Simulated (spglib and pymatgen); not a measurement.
Ca: one structure

```cif
data_Ca2
_chemical_formula_sum 'Ca2'
_space_group_name_H-M_alt 'I4/mmm'
_space_group_IT_number 139
_space_group_name_Hall '-I 4 2'
_cell_length_a 4.49004
_cell_length_b 4.49004
_cell_length_c 4.19500
_cell_angle_alpha 90.000
_cell_angle_beta 90.000
_cell_angle_gamma 90.000
loop_
_atom_site_label
_atom_site_type_symbol
_atom_site_symmetry_multiplicity
_atom_site_Wyckoff_symbol
_atom_site_fract_x
_atom_site_fract_y
_atom_site_fract_z
_atom_site_occupancy
Ca1 Ca 2 a 0.00000 0.00000 0.00000 1
```

**Question.** Compute the powder pattern for Cu Kα radiation (λ = 1.54184 Å).

**Answer.** Simulated powder pattern, Cu Kα, λ = 1.54184 Å (kinematic, ideal powder, no thermal factors, no anomalous dispersion; the 30 strongest lines at most, above 1 %, up to 2θ = 90°):

```csv
2θ (°),d (Å),I/Imax (%),hkl
28.11,3.175,55,(110)
29.13,3.065,100,(101)
40.17,2.245,20,(200)
43.13,2.098,7.9,(002)
50.38,1.811,38,(211)
52.27,1.750,17,(112)
58.11,1.587,5.9,(220)
60.40,1.533,10,(202)
65.77,1.420,7.7,(310)
66.31,1.410,7.5,(301)
70.54,1.335,6.1,(103)
75.04,1.266,5.1,(222)
80.45,1.194,8.3,(321)
81.94,1.176,7.9,(312)
84.42,1.148,7.3,(213)
86.75,1.123,1.7,(400)
```

Structure: Materials Project mp-166, relaxed with DFT. (spglib and pymatgen; tolerance 0.01 Å.)
